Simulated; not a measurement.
Cartesian coordinates (Å):
SMILES: [H]/[C-]=C/C=O
```xyz
7

C     -1.2685     0.7291    -0.4966
C     -0.3204    -0.2533    -0.5329
C      1.0769     0.0920    -0.6534
O      2.0398    -0.6771    -0.6991
H     -2.2694     0.2575    -0.4022
H     -0.5015    -1.3384    -0.4786
H      1.2432     1.1901    -0.7069
```
Charge -1, spin multiplicity 1.

The numbers are results of frozen-core CCSD(T)/aug-cc-pVTZ // B3LYP-D3(BJ)/def2-TZVPD, not measurements.

```json
{
 "HF energy": "-190.20240 Ha",
 "MP2 correlation energy": "-0.72752 Ha"
}
```

Question: Estimate the CCSD correlation energy, the (T) correction, the total energy and the T1 diagnostic.

Answer: 
```
Item                            Result
-----------------------  -------------
CCSD correlation energy    -0.74319 Ha
(T) correction             -0.03819 Ha
CCSD(T) total energy     -190.98378 Ha
T1 diagnostic                    0.019
```
